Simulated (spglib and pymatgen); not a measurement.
Here is the system:

```yaml
crystal:
  lattice:
    - [4.30120, 0.00000, 0.00000]
    - [-2.15060, 3.72495, 0.00000]
    - [0.00000, 0.00000, 14.18482]
  atoms:
    - { symbol: Sr, position: [0.00000, 0.00000, 0.00000] }
    - { symbol: Sr, position: [0.00000, 0.00000, 0.50000] }
    - { symbol: Sr, position: [0.33333, 0.66667, 0.25000] }
    - { symbol: Sr, position: [0.66667, 0.33333, 0.75000] }
```

Q: Find the space group, the conventional cell and the occupied Wyckoff positions.

A: Hexagonal, point group 6/mmm, Pearson symbol hP4; the primitive cell holds 4 atoms. Sites, in one of the equivalent choices of origin:

Space group P6₃/mmc (No. 194); a = b = 4.3012 Å, c = 14.1848 Å, α = β = 90.00°, γ = 120.00°

| atom | site | symmetry | x | y | z |
|---|---|---|---|---|---|
| Sr | 2a | -3m. | 0.0000 | 0.0000 | 0.0000 |
| Sr | 2c | -6m2 | 0.3333 | 0.6667 | 0.2500 |

Coordinates from mp-867202 of the Materials Project (computed, not measured). Worked out with spglib and pymatgen to 0.01 Å.
